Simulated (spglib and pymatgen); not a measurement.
**Be$_{4}$AlNi: one structure**

Be4AlNi: cubic, a = 5.9987 Å, b = 5.9987 Å, c = 5.9987 Å, α = 90.00°, β = 90.00°, γ = 90.00°.

Question: Give the spacings of the planes (021) and (023) and the angle between them.

Answer: d(021) = 2.683 Å, d(023) = 1.664 Å, angle between normals 29.7°; both lie in the zone [100].

Question: Compute d for (0 2 -1) and (322) and their interplanar angle.

Answer: d(0 2 -1) = 2.683 Å, d(322) = 1.455 Å, angle between normals 77.5°; both lie in the zone [2 -1 -2].

Question: Give the spacings of the planes (310) and (323) and the angle between them.

Answer: d(310) = 1.897 Å, d(323) = 1.279 Å, angle between normals 42.1°; both lie in the zone [1 -3 1].

The structure is the DFT-relaxed one (GGA, GGA+U or r2SCAN) of Materials Project entry mp-1227279. Worked out with spglib and pymatgen to 0.01 Å.
